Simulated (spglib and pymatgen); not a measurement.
## Na$_{2}$BeSiO$_{4}$ in P2₁/c

Space group P2₁/c (No. 14); a = 7.010 Å, b = 4.935 Å, c = 9.889 Å, α = γ = 90.00°, β = 90.01°

| atom | site | symmetry | x | y | z |
|---|---|---|---|---|---|
| Na | 4e | 1 | 0.0020 | 0.7914 | 0.1096 |
| Na | 4e | 1 | 0.2657 | 0.3169 | 0.1408 |
| Be | 4e | 1 | 0.4987 | 0.3415 | 0.4122 |
| Si | 4e | 1 | 0.7234 | 0.3439 | 0.1578 |
| O | 4e | 1 | 0.5624 | 0.1677 | 0.0746 |
| O | 4e | 1 | 0.3133 | 0.1633 | 0.3796 |
| O | 4e | 1 | 0.0584 | 0.7642 | 0.3755 |
| O | 4e | 1 | 0.3172 | 0.7933 | 0.1808 |

Q: Generate every atomic position in the conventional cell.

A: 32 atoms, in fractional coordinates:

| atom | x | y | z |
|---|---|---|---|
| Na | 0.0020 | 0.7086 | 0.6096 |
| Na | 0.0020 | 0.7914 | 0.1096 |
| Na | 0.9980 | 0.2086 | 0.8904 |
| Na | 0.9980 | 0.2914 | 0.3904 |
| Na | 0.2657 | 0.1831 | 0.6408 |
| Na | 0.2657 | 0.3169 | 0.1408 |
| Na | 0.7343 | 0.6831 | 0.8592 |
| Na | 0.7343 | 0.8169 | 0.3592 |
| Be | 0.4987 | 0.1585 | 0.9122 |
| Be | 0.4987 | 0.3415 | 0.4122 |
| Be | 0.5013 | 0.6585 | 0.5878 |
| Be | 0.5013 | 0.8415 | 0.0878 |
| Si | 0.2766 | 0.6561 | 0.8422 |
| Si | 0.2766 | 0.8439 | 0.3422 |
| Si | 0.7234 | 0.1561 | 0.6578 |
| Si | 0.7234 | 0.3439 | 0.1578 |
| O | 0.4376 | 0.6677 | 0.4254 |
| O | 0.4376 | 0.8323 | 0.9254 |
| O | 0.5624 | 0.1677 | 0.0746 |
| O | 0.5624 | 0.3323 | 0.5746 |
| O | 0.3133 | 0.1633 | 0.3796 |
| O | 0.3133 | 0.3367 | 0.8796 |
| O | 0.6867 | 0.6633 | 0.1204 |
| O | 0.6867 | 0.8367 | 0.6204 |
| O | 0.0584 | 0.7358 | 0.8755 |
| O | 0.0584 | 0.7642 | 0.3755 |
| O | 0.9416 | 0.2358 | 0.6245 |
| O | 0.9416 | 0.2642 | 0.1245 |
| O | 0.3172 | 0.7067 | 0.6808 |
| O | 0.3172 | 0.7933 | 0.1808 |
| O | 0.6828 | 0.2067 | 0.8192 |
| O | 0.6828 | 0.2933 | 0.3192 |

Structure: Materials Project mp-17183, relaxed with DFT. Analysis: spglib and pymatgen, 0.01 Å.
